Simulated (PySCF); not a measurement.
Gas-phase reaction: Si2H5 + 2 SiH2F2 = 4 SiHF + 5 H

Computed with PySCF and rigid-rotor harmonic-oscillator thermochemistry at 1 bar. † marks an energy on the PBE0/def2-TZVP geometry and frequencies; other levels use their own. CCSD(T) freezes the core. 6-31G* has spherical d functions here. Open shells (unrestricted): Si2H5 (multiplicity 2), H (multiplicity 2); the rest are closed-shell singlets. B3LYP is the form with VWN-RPA correlation. Si2H5, SiHF: computed as isolated molecules; such fragments, hydroxides, amides, oligomers or adducts are transient or little studied in the gas. CCSD(T) isn't extrapolated to the basis-set limit; its ΔH°(298 K) is 1709.7 kJ in def2-SVP and 1778.8 kJ in def2-TZVPP. The harmonic model lacks anharmonicity and excited electronic states, which grow with temperature; levels with a mode under 35 cm⁻¹ are left out. Internal rotation in Si2H5 is treated as a harmonic vibration of one conformer, which makes the entropy rough.

ΔH° and ΔS° at 298 K: B3LYP/def2-TZVP† 1761 kJ, 713 J/K; BLYP/def2-TZVP† 1688 kJ, 713 J/K; CCSD(T)/def2-SVP† 1710 kJ, 713 J/K; HF/6-31G* 1553 kJ, 718 J/K.

**Question.** With the heat capacities included, give log10 K (1 bar) at 1000, 1200, 1400, 1600, 1800 K from B3LYP/def2-TZVP†, BLYP/def2-TZVP†, CCSD(T)/def2-SVP†, HF/6-31G*.

**Answer.** 
```tsv
T (K)	B3LYP/def2-TZVP†	BLYP/def2-TZVP†	CCSD(T)/def2-SVP†	HF/6-31G*
1000	-53.6	-49.8	-50.9	-42.3
1200	-38.1	-35.0	-35.9	-28.6
1400	-27.1	-24.4	-25.2	-18.8
1600	-18.8	-16.4	-17.1	-11.5
1800	-12.4	-10.3	-10.9	-5.8
```
